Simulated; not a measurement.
Space group P-3m1 (No. 164); a = b = 3.268 Å, c = 5.751 Å, α = β = 90.00°, γ = 120.00°

```csv
atom,site,symmetry,x,y,z
Si,1a,-3m.,0.0000,0.0000,0.0000
S,2d,3m.,0.3333,0.6667,0.2300
```

In a 2×2×2 supercell of the conventional cell, repeated periodically, the Si atom at (0.0000, 0.0000, 0.0000) of the first cell is removed; no atom relaxes.

Problem. What space group results, and how do the sites split?

Solution. Trigonal, point group -3m (order 12, from 12), Pearson symbol hP23. (No energy is implied.) Sites in one of the equivalent settings:

Space group P-3m1 (No. 164); a = b = 6.5365 Å, c = 11.5022 Å, α = β = 90.00°, γ = 120.00°

| atom | site | symmetry | x | y | z |
|---|---|---|---|---|---|
| Si | 1b | -3m. | 0.0000 | 0.0000 | 0.5000 |
| Si | 3e | .2/m. | 0.0000 | 0.5000 | 0.0000 |
| Si | 3f | .2/m. | 0.5000 | 0.5000 | 0.5000 |
| S | 6i | .m. | 0.1667 | 0.3333 | 0.1150 |
| S | 6i | .m. | 0.3333 | 0.1667 | 0.3850 |
| S | 2d | 3m. | 0.6667 | 0.3333 | 0.1150 |
| S | 2d | 3m. | 0.3333 | 0.6667 | 0.3850 |

The structure was relaxed: PBE+D3(BJ), not spin-polarised. The cell is a decorated prototype, which may or may not be a known phase. Worked out with spglib and pymatgen to 0.01 Å.
